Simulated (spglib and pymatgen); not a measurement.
Space group I4/m (No. 87); a = 6.491 Å, b = 6.491 Å, c = 4.030 Å, α = 90.00°, β = 90.00°, γ = 90.00°

| atom | site | symmetry | x | y | z |
|---|---|---|---|---|---|
| V | 2a | 4/m.. | 0.0000 | 0.0000 | 0.0000 |
| Au | 8h | m.. | 0.3966 | 0.2047 | 0.0000 |

All Au atoms are moved by 0.15 Å along [100], the rest is kept.

Q: Give the symmetry of the changed crystal and its independent sites.

A: Monoclinic, point group m (order 2, from 8), Pearson symbol mS10. (No energy is implied.) Sites in one of the equivalent settings:

Space group Cm (No. 8); a = 9.1797 Å, b = 4.0301 Å, c = 6.4911 Å, α = γ = 90.00°, β = 135.00°

```tsv
atom	site	symmetry	x	y	z
V	2a	m	0.0000	0.0000	0.0000
Au	2a	m	0.1034	0.5000	0.3756
Au	2a	m	0.3966	0.0000	0.5782
Au	2a	m	0.2047	0.0000	0.7851
Au	2a	m	0.2953	0.5000	0.1687
```

Coordinates from mp-1069697 of the Materials Project (computed, not measured). By spglib and pymatgen, symprec 0.01 Å.
